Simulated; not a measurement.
System: interstitial Li in amorphous Si30O12N32 (a melt-quenched model of 74 atoms) (charge state +1). The step: a concerted move, in which Li travels most; the atom moves 2.99 Å along (-0.09, -0.17, -0.25) of the unit cell; the moving atom starts with neighbours N at 1.93, N at 2.29; O at 2.01 Å and ends with N at 2.04; O at 1.97, O at 2.11 Å. A PBE band (plane-wave PAW, the Γ point alone, 74 host sites, 52 SCF runs with any check of the saddle's order, static, no finite-size correction) gives a forward barrier of 0.32 eV. The saddle point's order was not checked. The charge state is imposed; whether it is stable for some Fermi level was not computed. Sites that were not tried may lie lower. The start lies 0.060 eV above the lowest site run (PBE).

Single points at the band's start and saddle point can refine it. Rough cost of one point, in units of the band's mean SCF on the same machine:

| Level | Cost of one point |
|---|---|
| PBE, a 2×2×2 k-point mesh shifted by half a step | about 8 |
| r2SCAN at 500 eV, the Γ point alone | about 4 |
| HSE06, Γ point alone | about 20 |

Task: Which of these move the barrier by more than 0.1 eV, and how far does each move it?

Result: PBE, a 2×2×2 k-point mesh shifted by half a step: -0.01 eV; r2SCAN at 500 eV, the Γ point alone: -0.12 eV; HSE06, Γ point alone: -0.17 eV. Each functional is compared with PBE at the same k-points.

The program is a code for electronic structure.
